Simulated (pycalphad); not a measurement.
## Effect of Mg content in Zn-Mg

Computed with pycalphad from the COST 507 light-alloy database (1999), at 1 atm. These are 1990s assessments: newer ones move some temperatures and phases. Amounts are mole fractions of atoms.

```tsv
alloy	liquidus (°C)	first solid	solidus (°C)	phases at 197 °C
Zn-4.955Mg (wt.%)	453	LAVES_C14	367	MG2ZN11 0.80, hcp (Zn) 0.20
Zn-7.758Mg (wt.%)	529	LAVES_C14	381	MG2ZN11 0.83, LAVES_C14 0.17
Zn-26.47Mg (wt.%)	(withheld)	LAVES_C14	(withheld)	(withheld)
```

What belongs in the gaps?


- Zn-26.47Mg (wt.%), liquidus (°C): 543
- Zn-26.47Mg (wt.%), solidus (°C): 341
- Zn-26.47Mg (wt.%), phases at 197 °C: MGZN 0.98, hcp 0.02

Database names, with the compositions (at.%) that they take in these runs: LAVES_C14: Zn 66 Mg 33; MG2ZN11: Zn 85 Mg 15; MGZN: Zn 52 Mg 48.
